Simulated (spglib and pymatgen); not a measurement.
# MgFe(PO3)4: a form to analyse

This cell was written in a non-standard basis with a shifted origin.

```
MgFe(PO3)4
1.0
    6.97424    -1.58624     0.88208
    3.12691     1.00206     9.41418
  -13.86872    -5.45318   -11.43196
Fe Mg O P
2 2 24 8
Direct
  0.53675   0.16666   0.76842
  0.53675   0.16666   0.26842
  0.14055   0.46856   0.82032
  0.93295   0.86476   0.71652
  0.19535   0.17146   0.11952
  0.81515   0.28446   0.23572
  0.27875   0.85106   0.85712
  0.25835   0.04886   0.30112
  0.75235   0.81596   0.98292
  0.25835   0.00606   0.45732
  0.19055   0.22866   0.64762
  0.19055   0.75846   0.04302
  0.27875   0.22426   0.92172
  0.75235   0.73296   0.26952
  0.32115   0.51736   0.55392
  0.88295   0.10466   0.88922
  0.81515   0.32726   0.07952
  0.56295   0.47126   0.48762
  0.79475   0.48226   0.67972
  0.88295   0.57486   0.49382
  0.79475   0.10906   0.61512
  0.51055   0.86206   0.04922
  0.51055   0.44506   0.96142
  0.19535   0.82046   0.57592
  0.56295   0.88826   0.57542
  0.32115   0.60036   0.26732
  0.87815   0.16186   0.41732
  0.87815   0.51286   0.96092
  0.55875   0.41616   0.03982
  0.01935   0.05106   0.45622
  0.55875   0.93916   0.01902
  0.01935   0.76486   0.06322
  0.51475   0.39416   0.51782
  0.05415   0.28226   0.08062
  0.05415   0.56846   0.47362
  0.51475   0.91716   0.49702
```

Task: Find the space group, the conventional cell and the occupied Wyckoff positions.

Result: Monoclinic, point group 2/m, Pearson symbol mS72; the primitive cell holds 36 atoms. Sites, in one of the equivalent choices of origin:

Space group C2/c (No. 15); a = 11.8013 Å, b = 8.2744 Å, c = 9.9704 Å, α = 90.00°, β = 119.00°, γ = 90.00°

```
atom  site  symmetry       x       y       z
----  ----  --------  ------  ------  ------
Mg      4e         2  0.0000  0.0519  0.2500
Fe      4d        -1  0.2500  0.2500  0.5000
P       8f         1  0.1965  0.4913  0.1966
P       8f         1  0.4896  0.2390  0.0219
O       8f         1  0.0781  0.6108  0.1505
O       8f         1  0.1433  0.3578  0.0652
O       8f         1  0.2282  0.4207  0.3463
O       8f         1  0.1977  0.0769  0.3172
O       8f         1  0.0439  0.2369  0.4146
O       8f         1  0.4677  0.3790  0.0957
```

Structure: Materials Project mp-1045790, relaxed with DFT. Analysis: spglib and pymatgen, 0.01 Å.
